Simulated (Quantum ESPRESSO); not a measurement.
Field gradients of Rb2LiTlCl6 from PBE PAW (JTH datasets; density from pw.x of a modified build of Quantum ESPRESSO, gradients reconstructed from it by a script). The input of pw.x:

```
&CONTROL
  calculation = 'scf'
  prefix = 'x'
  pseudo_dir = './pseudo'
  outdir = './out'
  tprnfor = .true.
/
&SYSTEM
  ibrav = 0
  nat = 10
  ntyp = 4
  ecutwfc = 50
  ecutrho = 200
  occupations = 'fixed'
  nbnd = 42
/
&ELECTRONS
  conv_thr = 1e-11
/
ATOMIC_SPECIES
Rb 85.468 Rb.GGA_PBE-JTH.UPF
Li 6.940 Li.GGA_PBE-JTH.UPF
Tl 204.380 Tl.GGA_PBE-JTH.UPF
Cl 35.450 Cl.GGA_PBE-JTH.UPF
CELL_PARAMETERS angstrom
    0.000000000000     5.226795000000     5.226795000000
    5.226795000000     0.000000000000     5.226795000000
    5.226795000000     5.226795000000     0.000000000000
ATOMIC_POSITIONS crystal
Rb     0.750000000000     0.750000000000     0.750000000000
Rb     0.250000000000     0.250000000000     0.250000000000
Li     0.500000000000     0.500000000000     0.500000000000
Tl     0.000000000000     0.000000000000     0.000000000000
Cl     0.749070000000     0.250930000000     0.250930000000
Cl     0.250930000000     0.749070000000     0.749070000000
Cl     0.250930000000     0.749070000000     0.250930000000
Cl     0.749070000000     0.250930000000     0.749070000000
Cl     0.250930000000     0.250930000000     0.749070000000
Cl     0.749070000000     0.749070000000     0.250930000000
K_POINTS automatic
4 4 4 0 0 0
```
Geometry: a computed entry of the Materials Project; it was not checked against measured cells. It is Rb2LiTlCl6 in Fm-3m; whether this form has been observed was not checked. Stability against distortions was not tested.

Vzz is the sum of three terms, each taken along its main axis: the smooth valence density, the ions (nucleus and frozen core) with the augmentation charges of all other spheres, and the all-electron minus smooth density in the atom's own sphere. The split hangs on the datasets.  Cores are frozen. Against all-electron runs on small test molecules, this scheme's |Vzz| missed by −3 to −9 % on Cl.

```tsv
site	smooth valence density	ions and other spheres	own sphere	Vzz (a.u.)
Cl (atoms 5, 6, 7, 8, 9, 10)	0.019	0.097	?	?
```

**Question.** Some entries are withheld; supply them.

**Answer.** 
- Cl (atoms 5, 6, 7, 8, 9, 10), own sphere: 1.420
- Cl (atoms 5, 6, 7, 8, 9, 10), Vzz (a.u.): 1.536
